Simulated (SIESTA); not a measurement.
Input and output of a self-consistent single point for La2O3 (P-3m1, 5 atoms in the cell) (SIESTA).

Level of theory: GGA PBEsol, numerical atomic orbitals DZP, PseudoDojo PBEsol standard norm-conserving potentials (rewritten from UPF to PSML) (SIESTA).

```yaml
crystal:
  lattice:
    - [3.95908, 0.00000, 0.00000]
    - [-1.97954, 3.42867, 0.00000]
    - [0.00000, 0.00000, 6.15596]
  atoms:
    - { symbol: La, position: [0.66667, 0.33333, 0.75376] }
    - { symbol: La, position: [0.33333, 0.66667, 0.24624] }
    - { symbol: O, position: [0.66667, 0.33333, 0.35411] }
    - { symbol: O, position: [0.33333, 0.66667, 0.64589] }
    - { symbol: O, position: [0.00000, 0.00000, 0.00000] }
```

Reference input (self-consistent single point, DFT, GGA PBE, numerical atomic orbitals DZP, PseudoDojo PBE standard norm-conserving potentials (rewritten from UPF to PSML)): XC.functional = GGA; XC.authors = PBE; potentials = PseudoDojo PBE standard; PAO.BasisSize = DZP; PAO.EnergyShift = 0.01 Ry; MeshCutoff = 300 Ry; kgrid.MonkhorstPack = 7 7 4; OccupationFunction = FD; ElectronicTemperature = 10 K; MaxSCFIterations = 150; SCF.Mixer.Method = Pulay; SCF.Mixer.Weight = 0.25. This run's input differs from it in these lines:

```diff
@@ -1,2 +1,2 @@
-# files in the folder: La.psml O.psml (PseudoDojo PBE standard)
+# files in the folder: La.psml O.psml (PseudoDojo PBEsol standard)
 SystemName  La2O3
@@ -26,3 +26,3 @@
 XC.functional                GGA
-XC.authors                   PBE
+XC.authors                   PBEsol
 PAO.BasisSize                DZP
```

Log, with long lists cut:

```
        iscf     Eharris(eV)        E_KS(eV)     FreeEng(eV)     dDmax    Ef(eV) dHmax(eV)
   scf:    1    -3244.121292    -3257.059329    -3257.059329  1.782806 -8.134740  9.946889
   scf:    2    -3266.716003    -3263.581105    -3263.581105  0.137809 -4.747019  1.460367
   scf:    3    -3263.859569    -3263.792398    -3263.792398  0.044822 -5.090366  0.515330
   scf:    4    -3263.831258    -3263.817564    -3263.817564  0.045271 -5.393178  0.220042
   scf:    5    -3263.814886    -3263.819637    -3263.819637  0.008308 -5.445863  0.168720
   [... 3 lines left out ...]
   scf:    9    -3263.821585    -3263.821588    -3263.821588  0.000073 -5.443567  0.005578
   scf:   10    -3263.821590    -3263.821589    -3263.821589  0.000064 -5.443921  0.001377
   scf:   11    -3263.821589    -3263.821589    -3263.821589  0.000024 -5.444031  0.000120
   scf:   12    -3263.821589    -3263.821589    -3263.821589  0.000002 -5.444038  0.000001
SCF Convergence by DM+H criterion
max |DM_out - DM_in|         :     0.0000018371
max |H_out - H_in|      (eV) :     0.0000012918
SCF cycle converged after 12 iterations

Using DM_out to compute the final energy and forces

siesta: E_KS(eV) =            -3263.8216

siesta: E_KS - E_eggbox =     -3263.8216

siesta: Atomic forces (eV/Ang):
     1    0.000064   -0.000035   -0.133754
     2   -0.000064    0.000035    0.133754
     3    0.000168   -0.000096    0.148566
     4   -0.000168    0.000096   -0.148566
     5    0.000000    0.000000    0.000000
   Tot   -0.000000    0.000000    0.000000
   Max    0.148566
   Res    0.072995    sqrt( Sum f_i^2 / 3N )
   Max    0.148566    constrained

Stress tensor Voigt[x,y,z,yz,xz,xy] (kbar):       35.79       35.83       38.37        0.00       -0.00        0.04
   [... lines left out ...]
siesta: FreeEng =     -3263.821589
   [... lines left out ...]
siesta:     0.022337    0.000022   -0.000000
siesta:     0.000022    0.022362    0.000000
siesta:    -0.000000    0.000000    0.023950

siesta: Cell volume =         83.563199 Ang**3

siesta: Pressure (static):
siesta:                Solid            Molecule  Units
siesta:          -0.00024923         -0.00021951  Ry/Bohr**3
siesta:          -0.02288321         -0.02015424  eV/Ang**3
siesta:         -36.66293659        -32.29064959  kBar
```

The run converged in 12 iterations. Against the reference run the pressure goes from 1.00 to -3.67 GPa, the largest force goes from 0.141 to 0.149 eV/Å and the gap on the mesh goes from 3.753 to 3.663 eV.

The starting cell comes from a database of computed structures (which also holds hypothetical and non-ambient phases and stackings), without a prior relaxation at this level. Its lattice was rescaled by a random factor within 2.5 % of one. Values carry the incompleteness of an atom-centred basis. With a pressure of about -4 GPa the cell is away from its equilibrium volume at this level.
